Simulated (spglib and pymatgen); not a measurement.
# Pr in Cmcm

Space group Cmcm (No. 63); a = 3.7458 Å, b = 6.6365 Å, c = 5.9457 Å, α = β = γ = 90.00°

| atom | site | symmetry | x | y | z |
|---|---|---|---|---|---|
| Pr | 4c | m2m | 0.0000 | 0.1535 | 0.7500 |

### Question
Describe the stacking of atomic layers parallel to (100) and the surface mesh of an ideal cut.

### Answer
Surface mesh 5.946 Å × 6.636 Å, angle 90.0°, area 39.46 Å². The stacking repeats (up to a lateral shift) every 1.873 Å. Layers (atoms within 0.1 Å grouped), per mesh:

```tsv
layer	height (Å)	atoms	gap to next (Å)
1	0.00	Pr2	1.87
```

Coordinates from mp-1009594 of the Materials Project (computed, not measured). Worked out with spglib and pymatgen to 0.01 Å.
